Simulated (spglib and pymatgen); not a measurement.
Space group P-62m (No. 189); a = b = 7.7061 Å, c = 3.8242 Å, α = β = 90.00°, γ = 120.00°

```json
[
 {"atom": "Tb", "site": "3g", "symmetry": "m2m", "x": "0.4085", "y": "0.4085", "z": "0.5000"},
 {"atom": "In", "site": "3f", "symmetry": "m2m", "x": "0.0000", "y": "0.2594", "z": "0.0000"},
 {"atom": "Pd", "site": "2c", "symmetry": "-6..", "x": "0.3333", "y": "0.6667", "z": "0.0000"},
 {"atom": "Pd", "site": "1b", "symmetry": "-62m", "x": "0.0000", "y": "0.0000", "z": "0.5000"}
]
```

In the conventional cell, repeated periodically, the Pd atom at (0.3333, 0.6667, 0.0000) of the first cell is removed; no atom relaxes.

Which space group has the crystal after this change?

Hexagonal, point group -6 (order 6, from 12), Pearson symbol hP8. Geometry alone; nothing is said of energy. Sites in one of the equivalent settings:

Space group P-6 (No. 174); a = 7.706 Å, b = 7.706 Å, c = 3.824 Å, α = 90.00°, β = 90.00°, γ = 120.00°

| atom | site | symmetry | x | y | z |
|---|---|---|---|---|---|
| Tb | 3k | m.. | 0.4085 | 0.4085 | 0.5000 |
| In | 3j | m.. | 0.0000 | 0.2593 | 0.0000 |
| Pd | 1e | -6.. | 0.6667 | 0.3333 | 0.0000 |
| Pd | 1b | -6.. | 0.0000 | 0.0000 | 0.5000 |

Coordinates from mp-21308 of the Materials Project (computed, not measured). (spglib and pymatgen; tolerance 0.01 Å.)
